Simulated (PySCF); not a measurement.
ClO3Re (SMILES [O]=[Re](=[O])(=[O])[Cl]), singlet, geometry from GFN2-xTB (such geometries of metal compounds can be far from the true shape) (core potentials on Re). Base run: DF-BLYP/def2-SVP run with PySCF.

Here is a job for PySCF.
```python
from pyscf import gto, scf, dft

mol = gto.Mole()
mol.atom = '''
    Re    0.168127   -0.013475   -0.119101
    O     1.159726    1.265713    0.262769
    O     0.904925   -1.467002    0.212262
    O    -0.329928    0.062255   -1.703911
    Cl   -1.558074    0.124877    1.103743
'''
mol.basis = 'def2-svp'
mol.ecp = {'Re': 'def2-svp'}
mol.charge = 0
mol.spin = 0
mol.verbose = 4
mol.build()

mf = dft.RKS(mol)
mf.xc = 'blyp'
mf = mf.density_fit(auxbasis='def2-universal-jkfit')
mf.kernel()
```

Variants of this job, named by their change:

```
change                                      E (Eh)  HOMO (eV)  HOMO-LUMO gap (eV)  dipole (D)  core-seconds (rough)                outcome
--------------------------------------  ----------  ---------  ------------------  ----------  --------------------  ---------------------
base                                    -763.96204      -8.23                4.79        1.78                    20              converged
functional = wb97x_v                             -          -                   -           -                     -  cut at the time limit
functional = pbe; dispersion = d3zero   -763.63838      -8.42                4.82        1.71                    20              converged
functional = bhandhlyp                  -763.65161     -11.67                9.52        1.93                    10              converged
functional = blyp; dispersion = d3zero  -763.96592      -8.23                4.79        1.78                    20              converged
functional = tpss                       -764.04701      -8.58                4.97        1.64                    30              converged
functional = m062x                      -763.69885     -11.69                9.64        1.77                    20              converged
functional = mn15                       -763.49431     -10.98                8.57        1.78                    20              converged
functional = mn12l                      -763.12864      -9.41                5.81        1.85                    30              converged
functional = hf                         -761.27386     -14.04               14.35        2.08                     2              converged
functional = pw91,pw91                  -764.01387      -8.49                4.81        1.72                    20              converged
functional = revpbe                     -763.92422      -8.36                4.82        1.66                    20              converged
functional = wb97m_v                             -          -                   -           -                     -  cut at the time limit
```

Absolute energies of different levels of theory aren't comparable as measures of quality.
